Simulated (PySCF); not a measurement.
Gas-phase reaction: 6 CH₂Cl = CCl₄ + 2 CH₃Cl + C₃H₆ (propylene)

Energies from PySCF (xtb for GFN2), thermal terms from the rigid-rotor harmonic-oscillator model, ideal gas at 1 bar. † marks an energy on the PBE0/def2-TZVP geometry and frequencies; other levels use their own. 6-31G* has spherical d functions here. Open shells (unrestricted): CH₂Cl (multiplicity 2); the rest are closed-shell singlets. GFN2 has no spin-polarisation term. B3LYP is the form with VWN-RPA correlation. CH₂Cl: computed as isolated molecules; such fragments, hydroxides, amides, oligomers or adducts are transient or little studied in the gas. The harmonic model lacks anharmonicity and excited electronic states, which grow with temperature; levels with a mode under 35 cm⁻¹ are left out. Internal rotation in C₃H₆ (propylene) is treated as a harmonic vibration of one conformer, which makes the entropy rough. Warning, point group unlike the PBE0 one: CH₂Cl (HF/6-31G*).

```tsv
level	ΔE electronic, kJ	ΔH°(298 K), kJ	ΔS°(298 K), J/K	ΔG°(800 K), kJ
B3LYP/def2-TZVP†	-885	-830	-436	-473
BLYP/def2-TZVP†	-874	-819	-436	-462
GFN2-xTB	-1227	-1171	-455	-800
HF/6-31G*	-621	-559	-448	-193
M06-2X/def2-TZVP†	-980	-925	-436	-568
PBE/def2-SVP	-961	-910	-446	-546
PBE0/def2-SVP†	-940	-884	-436	-528
PBE0/def2-TZVP	-907	-852	-436	-495
LDA/def2-TZVP†	-1092	-1037	-436	-680
```
ΔH° is lowest at GFN2-xTB and highest at HF/6-31G*. No reference value is set beside these.
